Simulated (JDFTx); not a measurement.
An input for JDFTx (a modified build) (Ni(100), CANDLE, water, 1 M KF; bohr, hartree) and the course of its log:

```
lattice \
  4.6436280312 0.0000000000 0.0000000000 \
  0.0000000000 4.6436280312 0.0000000000 \
  0.0000000000 0.0000000000 43.4637008664
coords-type Lattice
ion Ni 0.0000000000 0.0000000000 -0.1510934780 0
ion Ni 0.5000000000 0.5000000000 -0.0755467390 0
ion Ni 0.0000000000 0.0000000000 0.0000000000 0
ion Ni 0.5000000000 0.5000000000 0.0755467390 0
ion Ni 0.0000000000 0.0000000000 0.1510934780 0
ion-species pseudo/ni_pbe_v1.4.upf
elec-cutoff 20 100
elec-ex-corr gga-PBE
coulomb-interaction Slab 001
coulomb-truncation-embed 0 0 0
kpoint-folding 10 10 1
elec-smearing Fermi 0.004
elec-n-bands 57
spintype z-spin
elec-initial-magnetization 3.5 no
initial-magnetic-moments Ni 0.7 0.7 0.7 0.7 0.7
elec-initial-charge +0.0603
electronic-scf nIterations 100 energyDiffThreshold 1e-08 mixFraction 0.3
fluid LinearPCM
pcm-variant CANDLE
fluid-solvent H2O
fluid-cation K+ 1
fluid-anion F- 1
fluid-minimize nIterations 400 knormThreshold 1e-11
wavefunction read f0.wfns
elec-initial-eigenvals f0.eigenvals
fluid-initial-state f0.fluidState
dump-name f0_q0.$VAR
dump End State Ecomponents EigStats BandEigs Forces ElecDensity IonicPositions Fillings Kpoints Dtot FluidDebug BoundCharge FluidDensity
```

```
[one cycle in 5 is shown, and the last three; fluid-solver lines are left out]
	FillingsUpdate:  mu: -0.093221729  nElectrons: 90.060300  magneticMoment: [ Abs: 3.89352  Tot: +3.42028 ]
SCF: Cycle:  0   F: -854.378695925932220   dF: +1.761e+00   |Residual|: 5.664e-01   |deigs|: 2.945e-03
	FillingsUpdate:  mu: -0.139158277  nElectrons: 90.060300  magneticMoment: [ Abs: 3.76591  Tot: +3.39235 ]
SCF: Cycle:  5   F: -856.133789634697223   dF: -5.089e-02   |Residual|: 7.713e-02   |deigs|: 3.121e-03
	FillingsUpdate:  mu: -0.156343913  nElectrons: 90.060300  magneticMoment: [ Abs: 3.93615  Tot: +3.41802 ]
SCF: Cycle: 10   F: -856.141695701074923   dF: -7.586e-05   |Residual|: 5.653e-03   |deigs|: 2.085e-03
	FillingsUpdate:  mu: -0.160262206  nElectrons: 90.060300  magneticMoment: [ Abs: 3.92013  Tot: +3.43155 ]
SCF: Cycle: 15   F: -856.141759161429945   dF: +4.473e-06   |Residual|: 1.444e-03   |deigs|: 2.233e-04
	FillingsUpdate:  mu: -0.159875942  nElectrons: 90.060300  magneticMoment: [ Abs: 3.91704  Tot: +3.43458 ]
SCF: Cycle: 20   F: -856.141776296296484   dF: +1.808e-06   |Residual|: 7.693e-04   |deigs|: 2.980e-04
	FillingsUpdate:  mu: -0.159175264  nElectrons: 90.060300  magneticMoment: [ Abs: 3.91452  Tot: +3.43157 ]
SCF: Cycle: 25   F: -856.141780002866653   dF: -5.110e-07   |Residual|: 2.926e-04   |deigs|: 2.720e-04
	FillingsUpdate:  mu: -0.159135550  nElectrons: 90.060300  magneticMoment: [ Abs: 3.91502  Tot: +3.43136 ]
SCF: Cycle: 30   F: -856.141780198422907   dF: -2.028e-08   |Residual|: 6.596e-05   |deigs|: 9.165e-05
	FillingsUpdate:  mu: -0.159149412  nElectrons: 90.060300  magneticMoment: [ Abs: 3.91502  Tot: +3.43133 ]
SCF: Cycle: 35   F: -856.141780107476848   dF: +9.543e-08   |Residual|: 1.506e-04   |deigs|: 2.208e-05
	FillingsUpdate:  mu: -0.159157687  nElectrons: 90.060300  magneticMoment: [ Abs: 3.91502  Tot: +3.43135 ]
SCF: Cycle: 40   F: -856.141780174615747   dF: +2.477e-08   |Residual|: 8.489e-05   |deigs|: 2.105e-05
	FillingsUpdate:  mu: -0.159139378  nElectrons: 90.060300  magneticMoment: [ Abs: 3.91504  Tot: +3.43137 ]
SCF: Cycle: 45   F: -856.141780173334496   dF: +3.397e-08   |Residual|: 1.050e-04   |deigs|: 1.423e-05
	FillingsUpdate:  mu: -0.159150503  nElectrons: 90.060300  magneticMoment: [ Abs: 3.91503  Tot: +3.43138 ]
SCF: Cycle: 50   F: -856.141780194461717   dF: +1.017e-08   |Residual|: 9.078e-05   |deigs|: 3.968e-05
	FillingsUpdate:  mu: -0.159130462  nElectrons: 90.060300  magneticMoment: [ Abs: 3.91503  Tot: +3.43138 ]
SCF: Cycle: 55   F: -856.141780196852892   dF: -6.025e-08   |Residual|: 4.535e-05   |deigs|: 2.013e-05
	FillingsUpdate:  mu: -0.159153533  nElectrons: 90.060300  magneticMoment: [ Abs: 3.91503  Tot: +3.43137 ]
SCF: Cycle: 60   F: -856.141780175733857   dF: +2.664e-08   |Residual|: 1.184e-04   |deigs|: 2.334e-05
	FillingsUpdate:  mu: -0.159113880  nElectrons: 90.060300  magneticMoment: [ Abs: 3.91503  Tot: +3.43137 ]
SCF: Cycle: 65   F: -856.141780173323809   dF: +1.265e-08   |Residual|: 7.508e-05   |deigs|: 3.800e-05
	FillingsUpdate:  mu: -0.159137809  nElectrons: 90.060300  magneticMoment: [ Abs: 3.91503  Tot: +3.43138 ]
SCF: Cycle: 70   F: -856.141780204478437   dF: +4.201e-09   |Residual|: 4.283e-05   |deigs|: 9.832e-06
	FillingsUpdate:  mu: -0.159130341  nElectrons: 90.060300  magneticMoment: [ Abs: 3.91503  Tot: +3.43137 ]
SCF: Cycle: 75   F: -856.141780205275154   dF: -7.645e-08   |Residual|: 1.812e-05   |deigs|: 1.605e-05
	FillingsUpdate:  mu: -0.159119210  nElectrons: 90.060300  magneticMoment: [ Abs: 3.91503  Tot: +3.43138 ]
SCF: Cycle: 80   F: -856.141780005260216   dF: +2.004e-07   |Residual|: 2.131e-04   |deigs|: 2.609e-05
	FillingsUpdate:  mu: -0.159137318  nElectrons: 90.060300  magneticMoment: [ Abs: 3.91503  Tot: +3.43138 ]
SCF: Cycle: 85   F: -856.141780206690783   dF: +2.199e-09   |Residual|: 3.246e-05   |deigs|: 4.395e-06
	FillingsUpdate:  mu: -0.159128814  nElectrons: 90.060300  magneticMoment: [ Abs: 3.91503  Tot: +3.43138 ]
SCF: Cycle: 90   F: -856.141780199416303   dF: -1.222e-07   |Residual|: 3.552e-05   |deigs|: 6.605e-06
	FillingsUpdate:  mu: -0.159128132  nElectrons: 90.060300  magneticMoment: [ Abs: 3.91504  Tot: +3.43138 ]
SCF: Cycle: 95   F: -856.141780164834813   dF: +4.279e-08   |Residual|: 9.271e-05   |deigs|: 1.217e-05
	FillingsUpdate:  mu: -0.159143072  nElectrons: 90.060300  magneticMoment: [ Abs: 3.91504  Tot: +3.43138 ]
SCF: Cycle: 97   F: -856.141779977302008   dF: +2.290e-07   |Residual|: 2.541e-04   |deigs|: 1.556e-05
	FillingsUpdate:  mu: -0.159121860  nElectrons: 90.060300  magneticMoment: [ Abs: 3.91503  Tot: +3.43138 ]
SCF: Cycle: 98   F: -856.141780200203016   dF: -2.229e-07   |Residual|: 4.616e-05   |deigs|: 2.226e-05
	FillingsUpdate:  mu: -0.159158248  nElectrons: 90.060300  magneticMoment: [ Abs: 3.91504  Tot: +3.43138 ]
SCF: Cycle: 99   F: -856.141780068037178   dF: +1.322e-07   |Residual|: 1.934e-04   |deigs|: 3.594e-05
SCF: None of the convergence criteria satisfied after 100 iterations.
IonicMinimize: Iter:   0  F: -856.141780068037178  |grad|_K:  0.000e+00
IonicMinimize: Converged (|grad|_K<1.000000e-04).
```

This run gave no converged result. The loop ran out of cycles short of its threshold. It has stalled and not diverged: the last ten energies span 2e-07 Ha, so the total is near its end, but levels, forces and charges aren't shown converged.
